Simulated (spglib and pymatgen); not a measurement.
```
CELL_PARAMETERS angstrom
      6.01459    -2.00815     0.00000
      6.01459     2.00815     0.00000
     -1.94198     0.00000     6.30566
ATOMIC_POSITIONS crystal
  Li 0.05708 0.05708 0.34927
  Li 0.94292 0.94292 0.65073
  Ti 0.71064 0.71064 0.28543
  Ti 0.28936 0.28936 0.71457
  Ti 0.61353 0.61353 0.70887
  Ti 0.38647 0.38647 0.29113
  O  0.64915 0.64915 0.00074
  O  0.35085 0.35085 0.99926
  O  0.77320 0.77320 0.65632
  O  0.22680 0.22680 0.34368
  O  0.88543 0.88543 0.32647
  O  0.11457 0.11457 0.67353
  O  0.56029 0.56029 0.35840
  O  0.43971 0.43971 0.64160
```

### Question
Give it as an XYZ file.

### Answer

```xyz
14
Lattice="6.0146 -2.0082 0.0000 6.0146 2.0082 0.0000 -1.9420 0.0000 6.3057" Properties=species:S:1:pos:R:3 pbc="T T T"
Li     0.0083     0.0000     2.2024
Li    10.0788     0.0000     4.1033
Ti     7.9941     0.0000     1.7998
Ti     2.0931     0.0000     4.5058
Ti     6.0036     0.0000     4.4699
Ti     4.0835     0.0000     1.8358
O      7.8073     0.0000     0.0047
O      2.2799     0.0000     6.3010
O      8.0264     0.0000     4.1385
O      2.0608     0.0000     2.1671
O     10.0170     0.0000     2.0586
O      0.0702     0.0000     4.2471
O      6.0438     0.0000     2.2599
O      4.0434     0.0000     4.0457
```

Coordinates from mp-1104112 of the Materials Project (computed, not measured). Worked out with spglib and pymatgen to 0.01 Å.
